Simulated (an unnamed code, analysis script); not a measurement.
**Fe2C: energy against the total moment**

Is Fe2C magnetic, nearly magnetic or plainly paramagnetic? E(M) and M(B) tell.

Program: the unnamed code. Level of theory: PBE, PAW set soft_2. Results are calculated unless marked as measured.

### Step 1. The starting structure

It takes space group Pnnm (No. 58, orthorhombic). The conventional cell has a = 4.271 Å, b = 4.722 Å, c = 2.835 Å, α = 90.00°, β = 90.00°, γ = 90.00°. Nearest to Fe lie 3 C at 1.92 to 1.94 Å. Nearest to C lie 6 Fe at 1.92 to 1.94 Å. Farther neighbours are not listed.

The cell of this run holds 6 atoms, 4 of them with a starting moment; values «a cell» refer to the cell of the run in question.

### Step 2. Starting state

A collinear run comes first: it shows whether moments survive, and how large they are.

input.yaml reads:

```yaml
crystal:
  lattice:
    - [4.271, 0.0, 0.0]
    - [0.0, 4.722, 0.0]
    - [0.0, 0.0, 2.835]
  atoms:
    - { symbol: Fe, position: [0.252951, 0.658748, 0.0], spin: 2.8 }
    - { symbol: Fe, position: [0.747049, 0.341252, 0.0], spin: 2.8 }
    - { symbol: Fe, position: [0.247049, 0.158748, 0.5], spin: 2.8 }
    - { symbol: Fe, position: [0.752951, 0.841252, 0.5], spin: 2.8 }
    - { symbol: C, position: [0.0, 0.0, 0.0] }
    - { symbol: C, position: [0.5, 0.5, 0.5] }
magnetization:
  spin_polarized: true
kpoints:
  mp_grid: { grid: [4, 3, 5] }
hamiltonian:
  xc: pbe
scf:
  occupations: { method: fermi_dirac, width: 0.05 }
  max_iter: 120
  convergence: { dr2_threshold: 1.0e-08 }
output:
  write_density: true
  write_potential: true
  elf: true
  volumetric_format: npy
```

Run with:

```sh
> dft run input.yaml --threads 1 --pin off --max-ram 2048MiB --backend cpu --events-out ev --progress --plain --runs-dir out
```

Numbers of over 12 decimals in the logs are rounded to 6 here.

Log:

```text
Engine: dft, aarch64-unknown-linux-gnu
Pseudopotentials: kind: paw
Pseudopotential: Fe, paw, valence charge 16, recommended cutoff 420 eV (normal), Fe.paw
Pseudopotential: C, paw, valence charge 4, recommended cutoff 420 eV (normal), C.paw
Functional definition: PBE
  parameter kappa = 0.804
  parameter beta = 0.066725
  exchange = pbe_x(kappa = kappa, mu = beta*pi^2/3)
  correlation = pbe_c(beta = beta)
Crystal: 6 atoms, lattice volume = 57.175 Å³
Basis set: ecut = 420 eV, 1121 PW (Γ)
Bands: 50, of which v1, the nominal top of the filled ones, is band 36 counted from 1 (35 counted from 0)
Symmetry: 8 space group operations
Space group: Pnnm (ITA 58), of the structure as read, at distance tolerance 3.9e-5 Å
Magnetic group: BNS 58.393 (UNI 491), of the structure as read, at distance tolerance 3.9e-5 Å
k-points: 18 of 60
Non-local potential: Fe, projectors of the file, l = 0: 3, l = 1: 2, l = 2: 3, l = 3: 1
Non-local potential: C, projectors of the file, l = 0: 2, l = 1: 2, l = 2: 1
PAW form: soft (Blöchl's): semilocal exchange-correlation on the pseudo side does not see the compensation charge
PAW one-centre angular grid: Fe, 590 points (default); XC on 64 Gauss nodes
PAW one-centre angular grid: C, 110 points (default); XC on 64 Gauss nodes
Initial density: superposition of atomic densities (chi_scale 0.1, normalization cell, long waves kept (reshape's long-wave potential 0.00 eV rms))
Starting moments: Σ|m| = 11.2 μB on 4 of 6 sites
Initial wavefunctions: pseudopotential atomic-orbital guess
Functional: x = pbe(κ = 0.804, μ = 0.219515), c = pbe(β = 0.066725)
SCF iter   1: F=—  HF=-18423.905798 eV  |F-HF|=—  |Δ(HF+E_count)|=         —  Δρ=1.23e-1 (↑1.23e-1 ↓5.67e-2)  dr2=1.12e1  dr2_m=2.22e0  M=7.467 μB ∫|m|=7.967 μB  β_m=0.30  ethr=3.10e-3  ⟨swp⟩=5.7  Hψ=5673  notcnv=0  defer=7
Mixer restart at iter 1: flushing history
preconditioner: auto → Kerker (q_TF=auto, 2.835 Å⁻¹)  [metal: Δε(μ)=0.032 eV  Ē_g=8.843 eV  σ=0.050 eV  W_gap=0.16  n_scr=20 (ndim 8)  ℏωp=31.1 eV  f_vac=0.000  D(μ)=5.43/eV (n_scr^D=68)]
spin=Collinear: Kerker preconditioning applied to the charge; magnetization (m = ρ↑ − ρ↓) channel mixes plain (no charge-response kernel on spin).
SCF iter   2: F=—  HF=-18420.753468 eV  |F-HF|=—  |Δ(HF+E_count)|=    3.15e0  Δρ=5.48e-2 (↑5.48e-2 ↓4.03e-2)  dr2=1.97e0  dr2_m=8.55e-1  M=7.531 μB ∫|m|=8.144 μB  β_m=0.42  ethr=3.10e-3  ⟨swp⟩=3.4  Hψ=3283  notcnv=0  defer=136
SCF iter   3: F=—  HF=-18422.092587 eV  |F-HF|=—  |Δ(HF+E_count)|=    1.34e0  Δρ=3.31e-2 (↑2.32e-2 ↓3.31e-2)  dr2=1.96e-1  dr2_m=3.74e-1  M=7.103 μB ∫|m|=7.821 μB  β_m=0.68  ethr=2.74e-3  ⟨swp⟩=2.2  Hψ=2271  notcnv=0  defer=138
SCF iter   4: F=—  HF=-18423.497072 eV  |F-HF|=—  |Δ(HF+E_count)|=         —  Δρ=2.37e-2 (↑1.28e-2 ↓2.37e-2)  dr2=1.46e-1  dr2_m=1.57e-1  M=6.411 μB ∫|m|=7.231 μB  β_m=0.68  ethr=2.72e-4  ⟨swp⟩=3.4  Hψ=3828  notcnv=0  defer=150
Mixer restart at iter 4: flushing history
SCF iter   5: F=—  HF=-18423.575167 eV  |F-HF|=—  |Δ(HF+E_count)|=   7.81e-2  Δρ=9.96e-3 (↑8.47e-3 ↓9.96e-3)  dr2=2.79e-2  dr2_m=3.76e-2  M=6.335 μB ∫|m|=7.139 μB  β_m=0.84  ethr=2.03e-4  ⟨swp⟩=2.2  Hψ=2684  notcnv=0  defer=152
SCF iter   6: F=—  HF=-18423.580669 eV  |F-HF|=—  |Δ(HF+E_count)|=   5.50e-3  Δρ=3.50e-3 (↑3.50e-3 ↓2.09e-3)  dr2=1.36e-2  dr2_m=3.28e-4  M=6.307 μB ∫|m|=7.097 μB  β_m=0.69  ethr=3.87e-5  ⟨swp⟩=2.1  Hψ=3139  notcnv=0  defer=152
SCF iter   7: F=—  HF=-18423.573605 eV  |F-HF|=—  |Δ(HF+E_count)|=   7.06e-3  Δρ=1.48e-3 (↑1.28e-3 ↓1.48e-3)  dr2=2.02e-3  dr2_m=5.42e-5  M=6.301 μB ∫|m|=7.084 μB  β_m=0.85  ethr=1.88e-5  ⟨swp⟩=2.0  Hψ=3303  notcnv=0  defer=156
SCF iter   8: F=—  HF=-18423.574551 eV  |F-HF|=—  |Δ(HF+E_count)|=   9.46e-4  Δρ=6.06e-4 (↑6.06e-4 ↓3.60e-4)  dr2=3.42e-4  dr2_m=1.32e-5  M=6.306 μB ∫|m|=7.090 μB  β_m=0.92  ethr=2.81e-6  ⟨swp⟩=2.0  Hψ=2754  notcnv=0  defer=156
SCF iter   9: F=—  HF=-18423.574467 eV  |F-HF|=—  |Δ(HF+E_count)|=   8.40e-5  Δρ=1.86e-4 (↑1.86e-4 ↓1.18e-4)  dr2=4.19e-5  dr2_m=1.05e-6  M=6.306 μB ∫|m|=7.090 μB  β_m=0.96  ethr=4.75e-7  ⟨swp⟩=2.3  Hψ=2714  notcnv=0  defer=156
SCF iter  10: F=—  HF=-18423.574473 eV  |F-HF|=—  |Δ(HF+E_count)|=   5.90e-6  Δρ=7.27e-5 (↑3.77e-5 ↓7.27e-5)  dr2=5.65e-6  dr2_m=3.10e-7  M=6.306 μB ∫|m|=7.090 μB  β_m=0.98  ethr=5.82e-8  ⟨swp⟩=2.2  Hψ=2373  notcnv=0  defer=156
SCF iter  11: F=—  HF=-18423.574473 eV  |F-HF|=—  |Δ(HF+E_count)|=   5.60e-7  Δρ=6.12e-6 (↑6.12e-6 ↓5.86e-6)  dr2=6.26e-8  dr2_m=3.03e-9  M=6.306 μB ∫|m|=7.090 μB  β_m=0.99  ethr=7.84e-9  ⟨swp⟩=2.0  Hψ=2424  notcnv=0  defer=156
SCF iter  12: F=—  HF=-18423.574473 eV  |F-HF|=—  |Δ(HF+E_count)|=   1.36e-8  Δρ=2.46e-6 (↑2.45e-6 ↓2.46e-6)  dr2=1.21e-8  dr2_m=3.05e-11  M=6.306 μB ∫|m|=7.090 μB  β_m=1.00  ethr=8.69e-11  ⟨swp⟩=2.3  Hψ=2355  notcnv=0  defer=156
SCF iter  13: F=—  HF=-18423.574473 eV  |F-HF|=—  |Δ(HF+E_count)|=  3.06e-10  Δρ=3.82e-7 (↑3.60e-7 ↓3.82e-7)  dr2=1.93e-10  dr2_m=5.96e-12  M=6.306 μB ∫|m|=7.090 μB  β_m=1.00  ethr=1.68e-11  ⟨swp⟩=2.0  Hψ=2434  notcnv=0  defer=156
SCF iter  14: F=-18423.574473 eV  HF=-18423.574473 eV  |F-HF|=2.18e-11  |Δ(HF+E_count)|=  1.46e-11  Δρ=1.40e-7 (↑1.05e-7 ↓1.40e-7)  dr2=2.97e-11  dr2_m=5.38e-13  M=6.306 μB ∫|m|=7.090 μB  ethr=1.00e-12  ⟨swp⟩=7.1  Hψ=5286  notcnv=0
SCF 1 converged in 14 iterations: F = -18423.574473 eV  dr2 = 2.97e-11
  greatest PAW one-centre occupation: 1.001 electrons in one spin orbital (limit 2), on the Fe atom at site 1 (counted from 0), in its partial waves of l = 1
SCF converged after 14 iterations
Magnetization: 6.3055 μB (39.1528 up, 32.8472 down)
Absolute magnetization: 7.0900 μB (∫|ρ↑−ρ↓|, with the PAW one-centre terms)
Spin contamination: 0.1009 ħ² per cell (⟨S²⟩ above its minimum at these occupations)
Per-site moments (μB) at R_I (Å): [(1.545359, 0.791801), (1.545359, 0.791801), (1.545359, 0.791801), (1.545359, 0.791801), (-0.108879, 0.791801), (-0.108879, 0.791801)]
Free energy (F): -18423.574473 eV
Harris-Foulkes:  -18423.574473 eV  (|F-HF|=2.18e-11)
Internal energy: -18423.542633 eV  (E = F + TS)
E sigma→0 (E₀):  -18423.558553 eV
Entropy (-TS):   -0.031840 eV (-5.307 meV/atom)
Fermi energy:    17.711660 eV
--- Per-component energies (eV) ---
  E_band       = -866.001410
  E_kinetic    = 1587.912064
  E_local      = -8953.450950  (includes V_loc(G=0)·N_el)
  E_nonlocal   = 918.907571
  E_hartree    = 3753.796875
  E_xc         = -570.591732
  E_vxc        = -730.468487  (∫ρ·V_xc dr)
  E_paw        = -5656.413139  (= ΣΔE_a)
  E_vpaw       = -1196.498679  (= ΣTr[D̂ρ^β])
  E_aug_tail   = 0.003655  (compensation charges beyond the density's cutoff)
  E_ewald      = -9503.706976
  E_smearing   = -0.031840  (= −TS)
  E_closure    = 0.000000  (closes the sum)
  Σ components = -18423.574473   (vs F -18423.574473, Δ=0.00e0)
--- Band table (eV; the first three rows and the last of 36) ---
  k-point 0 ↑: bands = [... 32 lower, 15.4864, 15.8836, 16.2172, 16.6575, 16.7940, 16.7949, 17.4335, 18.1302, ... 10 higher]
  k-point 1 ↑: bands = [... 32 lower, 15.7244, 16.0139, 16.4538, 16.5027, 16.5434, 16.8722, 17.7840, 18.4568, ... 10 higher]
  k-point 2 ↑: bands = [... 32 lower, 16.3268, 16.3921, 16.4693, 16.5820, 16.7842, 16.7871, 17.9668, 17.9765, ... 10 higher]
  k-point 17 ↓: bands = [... 32 lower, 18.0943, 18.0943, 18.1943, 18.1943, 18.3230, 18.3230, 19.0059, 19.0059, ... 10 higher]
```

It took 12 s on 1 thread of Arm Neoverse V2, shared host; peak memory 0.42 GiB.

The column dr2 measures how far the density is from self-consistency, as an energy; F and HF (Harris–Foulkes) agree once it is small.

Spin moment in the atom's sphere by atom:

```
atom  spin moment in the atom's sphere (μB)
 Fe1                                   1.55
 Fe2                                   1.55
 Fe3                                   1.55
 Fe4                                   1.55
  C5                                  -0.11
  C6                                  -0.11
```

Tables count atoms from 1; parts of the log count from 0.

The run ends ferromagnetic on the main sites, with smaller opposed moments on others, with a net moment of 6.31 μB a cell. Only this order was typed.

Spin density in the ab plane at fractional z = 0.000, with atoms of Fe and C within 0.2 Å of it.

Values in e/Å³, 15 rows by 14 columns, each cell a mean:
```
-0.1 -0.1  0.0  0.0  0.0  0.0  0.0  0.0  0.0  0.0  0.0  0.0 -0.1 -0.1
 0.0  0.0  0.0  0.0  0.0  0.0  0.0  0.0  0.0  0.0  0.0  0.0  0.0 -0.1
 0.0  0.0  0.1  0.2  0.2  0.1  0.0  0.0  0.0  0.0  0.0  0.0  0.0  0.0
 0.0  0.2  0.6  1.3  1.3  0.4  0.1  0.0  0.0  0.0  0.0  0.0  0.0  0.0
 0.0  0.3  1.5  3.2  3.0  1.0  0.2  0.0  0.0  0.0  0.0  0.0  0.0  0.0
 0.0  0.2  1.2  2.6  2.1  0.8  0.2  0.0  0.0  0.0  0.0  0.0  0.0  0.0
 0.0  0.1  0.4  0.8  0.6  0.2  0.1  0.0  0.0  0.0  0.1  0.0  0.0  0.0
 0.0  0.0  0.1  0.1  0.1  0.0  0.0  0.0  0.0  0.2  0.4  0.3  0.1  0.0
 0.0  0.0  0.0  0.0  0.0  0.0  0.0  0.0  0.2  0.9  1.8  1.6  0.5  0.1
 0.0  0.0  0.0  0.0  0.0  0.0  0.0  0.1  0.4  1.7  3.6  3.0  1.0  0.2
 0.0  0.0  0.0  0.0  0.0  0.0  0.0  0.0  0.2  1.0  2.1  1.6  0.6  0.1
 0.0  0.0  0.0  0.0  0.0  0.0  0.0  0.0  0.1  0.3  0.6  0.4  0.2  0.0
 0.0  0.0  0.0  0.0  0.0  0.0  0.0  0.0  0.0  0.0  0.1  0.1  0.0  0.0
-0.1 -0.1  0.0  0.0  0.0  0.0  0.0  0.0  0.0  0.0  0.0  0.0  0.0 -0.1
-0.1 -0.1  0.0  0.0  0.0  0.0  0.0  0.0  0.0  0.0  0.0  0.0 -0.1 -0.1
```
Columns run along a (4.3 Å), rows up along b (4.7 Å). Atoms in or near the plane, at fractional coordinates: Fe at (0.25, 0.66), Fe at (0.75, 0.34), C at (0.00, 0.00).

Valence density in the ab plane at fractional z = 0.000, with atoms of Fe and C within 0.2 Å of it. It is the smooth field of the valence electrons, not physical close to the nuclei.

Ten steps, logarithmic in the rise over the least value, from '_' (0 e/Å³) to '@' (29 e/Å³), each cell a mean:
```
----::..______________..----
----::....____________..::--
::::--====::..________......
..--**%%##++::____________..
..==##@@@@##--______________
..==##@@@@**--..____________
..::++****==::............__
__....::::......::--++==--..
______________..--##%%%%++::
______________..==%%@@@@**--
..____________..--##%%%%++::
......__________::==**++--::
::::....__________..::::::::
----::..____________....----
==--::..____________..::----
```
Columns run along a (4.3 Å), rows up along b (4.7 Å). Atoms in or near the plane, at fractional coordinates: Fe at (0.25, 0.66), Fe at (0.75, 0.34), C at (0.00, 0.00).

ELF in the ab plane at fractional z = 0.000, with atoms of Fe and C within 0.2 Å of it. It is the smooth field of the valence electrons, not physical close to the nuclei.

Values, 15 rows by 14 columns, each cell a mean:
```
0.29 0.57 0.71 0.51 0.29 0.22 0.22 0.23 0.22 0.24 0.38 0.62 0.69 0.45
0.68 0.69 0.51 0.28 0.18 0.17 0.20 0.25 0.25 0.25 0.32 0.50 0.67 0.69
0.56 0.38 0.27 0.29 0.28 0.20 0.17 0.24 0.27 0.26 0.27 0.34 0.50 0.60
0.24 0.23 0.44 0.61 0.60 0.39 0.19 0.19 0.24 0.24 0.24 0.26 0.32 0.35
0.16 0.29 0.62 0.83 0.80 0.52 0.23 0.15 0.22 0.23 0.23 0.25 0.28 0.26
0.19 0.28 0.57 0.77 0.74 0.46 0.20 0.16 0.21 0.19 0.18 0.22 0.28 0.29
0.25 0.23 0.38 0.50 0.46 0.27 0.16 0.21 0.18 0.13 0.14 0.17 0.21 0.29
0.30 0.24 0.19 0.20 0.17 0.13 0.19 0.20 0.15 0.24 0.36 0.35 0.25 0.22
0.25 0.29 0.23 0.17 0.15 0.18 0.21 0.15 0.24 0.52 0.70 0.65 0.41 0.22
0.19 0.28 0.28 0.24 0.22 0.22 0.20 0.14 0.31 0.66 0.85 0.80 0.50 0.22
0.23 0.30 0.28 0.24 0.23 0.24 0.22 0.15 0.27 0.56 0.72 0.67 0.40 0.19
0.48 0.48 0.37 0.28 0.25 0.26 0.26 0.19 0.19 0.33 0.41 0.38 0.27 0.31
0.71 0.69 0.56 0.38 0.27 0.25 0.26 0.23 0.17 0.16 0.18 0.26 0.48 0.67
0.45 0.62 0.69 0.50 0.30 0.23 0.23 0.23 0.21 0.21 0.30 0.53 0.71 0.59
0.08 0.42 0.72 0.57 0.33 0.23 0.21 0.22 0.21 0.25 0.41 0.65 0.66 0.28
```
Columns run along a (4.3 Å), rows up along b (4.7 Å). Atoms in or near the plane, at fractional coordinates: Fe at (0.25, 0.66), Fe at (0.75, 0.34), C at (0.00, 0.00).

### Step 3. The non-magnetic reference

The state without spin is the zero of E(M).

input.yaml, the sections that differ from step 2:

```yaml
crystal:
  lattice:
    - [4.271, 0.0, 0.0]
    - [0.0, 4.722, 0.0]
    - [0.0, 0.0, 2.835]
  atoms:
    - { symbol: Fe, position: [0.252951, 0.658748, 0.0] }
    - { symbol: Fe, position: [0.747049, 0.341252, 0.0] }
    - { symbol: Fe, position: [0.247049, 0.158748, 0.5] }
    - { symbol: Fe, position: [0.752951, 0.841252, 0.5] }
    - { symbol: C, position: [0.0, 0.0, 0.0] }
    - { symbol: C, position: [0.5, 0.5, 0.5] }
basis:
  ecutwfc: 420.0
output:
  eigenvalues: true
# kpoints, hamiltonian, scf: as in step 2
# magnetization: removed
```

Log:

```text
[...]
Crystal: 6 atoms, lattice volume = 57.175 Å³
Basis set: ecut = 420 eV, 1121 PW (Γ)
Bands: 44, of which v1, the nominal top of the filled ones, is band 36 counted from 1 (35 counted from 0)
Symmetry: 8 space group operations
[...]
k-points: 18 of 60
[...]
SCF iter   1: F=—  HF=-18422.600077 eV  |F-HF|=—  |Δ(HF+E_count)|=         —  Δρ=9.78e-3  dr2=1.56e-2  ethr=1.77e-3  ⟨swp⟩=5.9  Hψ=2531  notcnv=0
[...]
SCF iter   9: F=-18422.597237 eV  HF=-18422.597237 eV  |F-HF|=1.36e-9  |Δ(HF+E_count)|=   1.66e-9  Δρ=2.45e-6  dr2=1.73e-9  ethr=1.39e-11  ⟨swp⟩=3.7  Hψ=1819  notcnv=0
SCF 1 converged in 9 iterations: F = -18422.597237 eV  dr2 = 1.73e-9
[...]
SCF converged after 9 iterations
Free energy (F): -18422.597237 eV
[...]
Internal energy: -18422.476022 eV  (E = F + TS)
E sigma→0 (E₀):  -18422.536630 eV
Entropy (-TS):   -0.121214 eV (-20.202 meV/atom)
Fermi energy:    17.373715 eV
[...]
--- Band table (eV; the first three rows and the last of 18) ---
  k-point 0: bands = [... 32 lower, 16.2059, 16.2252, 16.9023, 17.5689, 17.5745, 17.6678, 18.2032, 18.6844, ... 4 higher]
  k-point 1: bands = [... 32 lower, 16.4924, 16.6211, 17.1988, 17.3559, 17.4283, 17.7254, 18.4871, 18.9656, ... 4 higher]
  k-point 2: bands = [... 32 lower, 17.1559, 17.1973, 17.3879, 17.4000, 17.5833, 17.5871, 18.5345, 18.6098, ... 4 higher]
  k-point 17: bands = [... 32 lower, 17.1890, 17.1890, 17.2506, 17.2506, 17.3731, 17.3731, 18.0543, 18.0543, ... 4 higher]
```

Run time: 2.4 s. Hardware: 1 thread; peak memory 0.31 GiB.

The free collinear run lies 977 meV below it.

### Step 4. Total moment fixed at 1.429 μB

Two Fermi levels, one a spin, hold the total moment exactly, which reaches states that a free run would leave.

input.yaml, the sections that differ from step 3:

```yaml
crystal:
  lattice:
    - [4.271, 0.0, 0.0]
    - [0.0, 4.722, 0.0]
    - [0.0, 0.0, 2.835]
  atoms:
    - { symbol: Fe, position: [0.252951, 0.658748, 0.0], spin: 0.3574 }
    - { symbol: Fe, position: [0.747049, 0.341252, 0.0], spin: 0.3572 }
    - { symbol: Fe, position: [0.247049, 0.158748, 0.5], spin: 0.3572 }
    - { symbol: Fe, position: [0.752951, 0.841252, 0.5], spin: 0.3572 }
    - { symbol: C, position: [0.0, 0.0, 0.0] }
    - { symbol: C, position: [0.5, 0.5, 0.5] }
magnetization:
  spin_polarized: true
  initial_magnetization: 1.429
  spin_locking: { lock_magnetization: hard }
# kpoints, hamiltonian, scf, basis: as in step 3
# output: removed
```

Log:

```text
[...]
Crystal: 6 atoms, lattice volume = 57.175 Å³
Basis set: ecut = 420 eV, 1121 PW (Γ)
Bands: 45, of which v1, the nominal top of the filled ones, is band 36 counted from 1 (35 counted from 0)
Symmetry: 2 space group operations
[...]
k-points: 21 of 60 (time reversal used)
[...]
Starting moments: Σ|m| = 1.429 μB on 4 of 6 sites
[...]
SCF iter   1: F=—  HF=-18422.718186 eV  |F-HF|=—  |Δ(HF+E_count)|=         —  Δρ=1.31e-1 (↑1.27e-1 ↓1.31e-1)  dr2=1.03e1  dr2_m=6.52e0  M=1.429 μB ∫|m|=3.927 μB  β_m=0.30  ethr=3.10e-3  ⟨swp⟩=5.3  Hψ=5761  notcnv=0  defer=4
[...]
SCF iter  21: F=-18423.035566 eV  HF=-18423.035566 eV  |F-HF|=6.08e-10  |Δ(HF+E_count)|=  1.24e-10  Δρ=5.82e-7 (↑5.08e-7 ↓5.82e-7)  dr2=6.54e-10  dr2_m=8.73e-12  M=1.429 μB ∫|m|=6.336 μB  ethr=2.22e-12  ⟨swp⟩=1.0  Hψ=4538  notcnv=0
SCF 1 converged in 21 iterations: F = -18423.035566 eV  dr2 = 6.54e-10
[...]
SCF converged after 21 iterations
Stability checked in part: among states of this total moment the steps that led to this state did not find it unstable. No probe was made; neither looks for a lower state of another moment (fixed_total_moment; see scf.lower_state_search)
Magnetization: 1.4290 μB (36.7145 up, 35.2855 down)
Absolute magnetization: 6.3383 μB (∫|ρ↑−ρ↓|, with the PAW one-centre terms)
[...]
Per-site moments (μB) at R_I (Å): [(-1.026841, 0.791801), (-1.026869, 0.791801), (1.706034, 0.791801), (1.706035, 0.791801), (-0.051588, 0.791801), (0.022543, 0.791801)]
Free energy (F): -18423.035566 eV
[...]
Internal energy: -18422.980037 eV  (E = F + TS)
E sigma→0 (E₀):  -18423.007802 eV
Entropy (-TS):   -0.055528 eV (-9.255 meV/atom)
Fermi energy:    17.591759 (↑ 17.661156, ↓ 17.522362) eV
[...]
```

The job ended after 29 s (1 thread; peak memory 0.38 GiB).

The energy is -438 meV from the state without spin, and the largest site carries 1.71 μB, while atom no. 2 (Fe) stands against the total with -1.0 μB.

### Step 5. Total moment fixed at 2.857 μB

input.yaml, the sections that differ from step 4:

```yaml
crystal:
  lattice:
    - [4.271, 0.0, 0.0]
    - [0.0, 4.722, 0.0]
    - [0.0, 0.0, 2.835]
  atoms:
    - { symbol: Fe, position: [0.252951, 0.658748, 0.0], spin: 0.7141 }
    - { symbol: Fe, position: [0.747049, 0.341252, 0.0], spin: 0.7143 }
    - { symbol: Fe, position: [0.247049, 0.158748, 0.5], spin: 0.7143 }
    - { symbol: Fe, position: [0.752951, 0.841252, 0.5], spin: 0.7143 }
    - { symbol: C, position: [0.0, 0.0, 0.0] }
    - { symbol: C, position: [0.5, 0.5, 0.5] }
magnetization:
  spin_polarized: true
  initial_magnetization: 2.857
  spin_locking: { lock_magnetization: hard }
# kpoints, hamiltonian, scf, basis: as in step 4
```

Log:

```text
[...]
Crystal: 6 atoms, lattice volume = 57.175 Å³
Basis set: ecut = 420 eV, 1121 PW (Γ)
Bands: 45, of which v1, the nominal top of the filled ones, is band 36 counted from 1 (35 counted from 0)
Symmetry: 2 space group operations
[...]
k-points: 21 of 60 (time reversal used)
[...]
Starting moments: Σ|m| = 2.857 μB on 4 of 6 sites
[...]
Per-site moments (μB) at R_I (Å): [(1.502765, 0.791801), (1.409494, 0.791801), (1.254920, 0.791801), (-1.336676, 0.791801), (-0.030889, 0.791801), (-0.077707, 0.791801)]
Free energy (F): -18423.159350 eV
[...]
Internal energy: -18423.111311 eV  (E = F + TS)
E sigma→0 (E₀):  -18423.135331 eV
Entropy (-TS):   -0.048039 eV (-8.007 meV/atom)
Fermi energy:    17.585858 (↑ 17.525849, ↓ 17.645867) eV
[...]
[key lines of the parts left out:]
SCF converged after 33 iterations
Magnetization: 2.8570 μB (37.4285 up, 34.5715 down)
```

Run time: 48 s. Hardware: 1 thread; peak memory 0.39 GiB.

The energy is -562 meV from the state without spin, and the largest site carries 1.50 μB, while atom no. 4 (Fe) stands against the total with -1.3 μB.

[end of part 1 of 2]

[Logs and program files are shortened in this print: banners, set-up blocks, solver, clock and traceback lines can be left out without a mark of their own.]

[Logs are printed without paths, hosts, clocks, repeated set-up lines and the standing remarks that a program may print on its own settings, such as how far it seeks lower states.]

[Hosts, paths, dates, database ids (printed as entryN), source tags and the programs' standing remarks are cut or masked in the printed files.]
